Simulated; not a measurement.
**Run on a (001) slab of GeS (parent structure as set up here; 4 atoms in the cell): self-consistent single point**

Method of the run: PBE (plane waves, PAW).

Input as run:

Input for the program:
```yaml
# GeS
crystal:
  lattice:
    - [3.136571, 0.000000, 0.000000]
    - [0.000000, 3.136571, 0.000000]
    - [0.000000, 0.000000, 16.673100]
  atoms:
    - { symbol: Ge, position: [0.000000, 0.000000, 0.453287] }
    - { symbol: Ge, position: [0.000000, 0.000000, 0.640139] }
    - { symbol: S, position: [0.500000, 0.500000, 0.359861] }
    - { symbol: S, position: [0.500000, 0.500000, 0.546713] }
kpoints:
  mp_grid: { grid: [9, 9, 1] }
hamiltonian:
  xc: pbe
  pseudopotentials: { kind: paw }
efield:
  axis: 3
  dipole_correction: true
scf:
  occupations: { method: methfessel_paxton, width: 0.0073 Ry }
output:
  forces: true
  eigenvalues: true
```

Output (repeated stretches shortened):

```
WARN basis.ecutwfc = 420 eV, the default
WARN dft: RAYON_NUM_THREADS=1 ignored (pool sized by the plan → 1); use --threads N
Pseudopotentials: kind: paw
Pseudopotential: Ge, paw, valence charge 14
Pseudopotential: S, paw, valence charge 6
Crystal: 4 atoms, lattice volume = 164.031 Å³
Basis set: ecut = 420 eV, 3255 PW (Γ), exchange–correlation on 48×48×240 points (8 copies of the dense FFT grid, shifted against one another)
Bands: 24, of which v1, the nominal top of the filled ones, is band 20 counted from 1 (19 counted from 0)
Symmetry: 8 space group operations
Space group: P4mm (ITA 99), of the structure as read, at distance tolerance 5.5e-5 Å
k-points: 15 of 81
Initial density: superposition of atomic densities (neutral atoms: chi_scale 0, normalization atom), corrected by the library's trained network
Initial wavefunctions: pseudopotential atomic-orbital guess
Eigensolver: davidson
Functional: x = pbe(κ = 0.804, μ = 0.2195149727645171), c = pbe(β = 0.06672455060314922)
SCF iter   1: F=—  HF=-10392.423710 eV  |F-HF|=—  |Δ(HF+E_count)|=         —  Δρ=3.45e-3  dr2=2.34e-1  ethr=1.77e-3  p=0.100 e·Å  D=1.10e-1 V/Å  ΔV_dip=-1.84 eV  dr2_dipole=1.16e-1  V_vac-E_F(+/−)=4.18/6.02 eV  ⟨swp⟩=7.2  Hψ=1776  notcnv=0
all-band conjugate gradients solve this SCF's bands
efield: sawtooth ramp at fractional position 0.9500 (placed from the atoms, in the widest stretch of the axis that holds none …
preconditioner: auto → LDOS
SCF iter   2: F=—  HF=-10392.411151 eV  |F-HF|=—  |Δ(HF+E_count)|=   1.26e-2  S|Δr|=    0.00e0  Δρ=1.79e-3  dr2=7.83e-3  ethr=5.86e-4  p=0.118 e·Å  D=1.30e-1 V/Å  ΔV_dip=-2.16 eV  dr2_dipole=1.33e-3  V_vac-E_F(+/−)=3.96/6.12 eV  ⟨swp⟩=2.0  Hψ=513  [...]
SCF iter   3: F=—  HF=-10392.411278 eV  |F-HF|=—  |Δ(HF+E_count)|=   1.27e-4  S|Δr|=    0.00e0  Δρ=1.02e-3  dr2=7.78e-3  ethr=1.96e-5  p=0.122 e·Å  D=1.34e-1 V/Å  ΔV_dip=-2.24 eV  dr2_dipole=1.34e-3  V_vac-E_F(+/−)=3.91/6.15 eV  ⟨swp⟩=2.1  Hψ=646  [...]
SCF iter   4: F=—  HF=-10392.410196 eV  |F-HF|=—  |Δ(HF+E_count)|=   1.08e-3  S|Δr|=    0.00e0  Δρ=2.53e-4  dr2=1.96e-4  ethr=1.94e-5  p=0.122 e·Å  D=1.34e-1 V/Å  ΔV_dip=-2.24 eV  dr2_dipole=1.05e-5  V_vac-E_F(+/−)=3.88/6.12 eV  ⟨swp⟩=2.0  Hψ=468  [...]
SCF iter   5: F=—  HF=-10392.410181 eV  |F-HF|=—  |Δ(HF+E_count)|=   1.50e-5  S|Δr|=    0.00e0  Δρ=9.30e-5  dr2=4.28e-5  ethr=4.91e-7  p=0.122 e·Å  D=1.35e-1 V/Å  ΔV_dip=-2.25 eV  dr2_dipole=6.93e-6  V_vac-E_F(+/−)=3.87/6.12 eV  ⟨swp⟩=2.7  Hψ=556  [...]
SCF iter   6: F=—  HF=-10392.410147 eV  |F-HF|=—  |Δ(HF+E_count)|=   3.42e-5  S|Δr|=    0.00e0  Δρ=3.60e-5  dr2=8.04e-6  ethr=1.07e-7  p=0.122 e·Å  D=1.35e-1 V/Å  ΔV_dip=-2.25 eV  dr2_dipole=1.60e-7  V_vac-E_F(+/−)=3.87/6.12 eV  ⟨swp⟩=2.0  Hψ=440  [...]
SCF iter   7: F=—  HF=-10392.410146 eV  |F-HF|=—  |Δ(HF+E_count)|=   4.76e-7  S|Δr|=    0.00e0  Δρ=9.15e-6  dr2=2.72e-7  ethr=2.01e-8  p=0.122 e·Å  D=1.35e-1 V/Å  ΔV_dip=-2.25 eV  dr2_dipole=9.43e-8  V_vac-E_F(+/−)=3.87/6.12 eV  ⟨swp⟩=2.1  Hψ=494  [...]
SCF iter   8: F=-10392.410146 eV  HF=-10392.410146 eV  |F-HF|=1.70e-8  |Δ(HF+E_count)|=   3.97e-8  S|Δr|=    0.00e0  Δρ=2.66e-6  dr2=2.95e-8  ethr=2.50e-10  p=0.122 e·Å  D=1.35e-1 V/Å  ΔV_dip=-2.25 eV  dr2_dipole=6.85e-9  V_vac-E_F(+/−)=3.87/6.12 eV [...]
WARN: efield: at this solve's end the planar-averaged density reaches 3.81e-5 e/Å³ inside the ramp window [0.8900, 0.1100] (bound 1e-5 e/Å³) …
SCF 1 converged in 8 iterations: F = -10392.410146 eV  dr2 = 2.95e-8
SCF converged after 8 iterations
Stability not checked (fill_not_monotonic)
Free energy (F): -10392.410146 eV
Harris-Foulkes:  -10392.410146 eV  (|F-HF|=1.70e-8)
Internal energy: -10392.408015 eV  (E = F + TS)
E sigma→0 (E₀):  -10392.409614 eV
Entropy (-TS):   -0.002131 eV (-0.533 meV/atom)
Fermi energy:    1.397486 eV
Dipole field:    D = 0.134934 V/Å  (p = 0.122317 e·Å, saw-weighted, corrected)
Work function:   Φ+ = 3.8692 eV   Φ− = 6.1194 eV
Levels:          The Fermi level and band energies are counted from a zero that moves with the ramp; work functions are not
Vacuum region:   at the solve's end the planar-averaged density reaches 3.81e-5 e/Å³ inside the ramp window [0.8900, 0.1100] (bound 1e-5 e/Å³) …
--- Per-component energies (eV) ---
  E_band       = -560.399563
  E_kinetic    = 432.402113
  E_local      = -21033.985892  (includes V_loc(G=0)·N_el)
  E_nonlocal   = 886.396057
  E_hartree    = 10038.482003
  E_xc         = -344.556822
  E_vxc        = -302.684490  (∫ρ·V_xc dr)
  E_paw        = -5230.552747  (= ΣΔE_a)
  E_vpaw       = -617.821280  (= ΣTr[D̂ρ^β])
  E_aug_tail   = 0.000641  (compensation charges beyond the density's cutoff)
  E_efield     = 0.008252  (sawtooth field / dipole correction)
  E_vefield    = -1.664992  (∫n·V_field dr)
  E_ewald      = 4859.398379
  E_smearing   = -0.002131  (= −TS)
  E_closure    = -0.000000  (closes the sum)
  Σ components = -10392.410146   (vs F -10392.410146, Δ=0.00e0)
--- Forces (eV/Å), atoms counted from 1 ---
  atom   1  Ge    -0.00000000     0.00000000    -2.40022141
  atom   2  Ge    -0.00000000     0.00000000    -0.31820761
  atom   3  S      0.00000000    -0.00000000     0.50831690
  atom   4  S      0.00000000     0.00000000     2.21011864
  max |Σ_I F_I| component: 6.52e-6 eV/Å
--- Band table (eV; the first three rows and the last of 15) ---
  k-point 0: bands = ["-23.7597", "-23.7539", "-23.7227", "-23.7227", "-23.6955", "-23.2952", "-23.2561", "-23.2322", "-23.2322", "-23.2282", "-14.4607", "-12.1665", "-8.3681", "-5.2836", "-0.9349", "-0.9139", "-0.9139", "0.2001", "1.2071", [...]
  k-point 1: bands = ["-23.7565", "-23.7502", "-23.7254", "-23.7224", "-23.6976", "-23.2904", "-23.2536", "-23.2355", "-23.2319", "-23.2306", "-14.3061", "-12.0289", "-8.2212", "-5.4190", "-2.0792", "-1.0055", "-0.7877", "0.0651", "1.0887", [...]
  k-point 2: bands = ["-23.7547", "-23.7350", "-23.7319", "-23.7218", "-23.7028", "-23.2806", "-23.2451", "-23.2439", "-23.2365", "-23.2310", "-13.8573", "-11.6375", "-7.8075", "-6.1928", "-2.9657", "-2.2500", "-0.4336", "-0.3216", "1.0291", [...]
  k-point 14: bands = ["-23.7410", "-23.7406", "-23.7373", "-23.7228", "-23.6751", "-23.2790", "-23.2527", "-23.2524", "-23.2227", "-23.2074", "-11.1264", "-9.4727", "-6.3059", "-5.1444", "-4.4511", "-4.0821", "-2.7075", "-2.4600", "-2.0472", [...]
```

The run converged in 8 iterations.

The starting cell was generated: these elements placed on a structure prototype, without a prior relaxation; it need not be a known phase or ordering of this composition. The slab is cut from that crystal, and its faces are unrelaxed. Its lattice was rescaled in the plane by a random factor within 2.5 % of one. Spin polarisation is off, though cut faces can carry moments; the slab shows no gap. Forces in this geometry exceed 1 eV/Å.
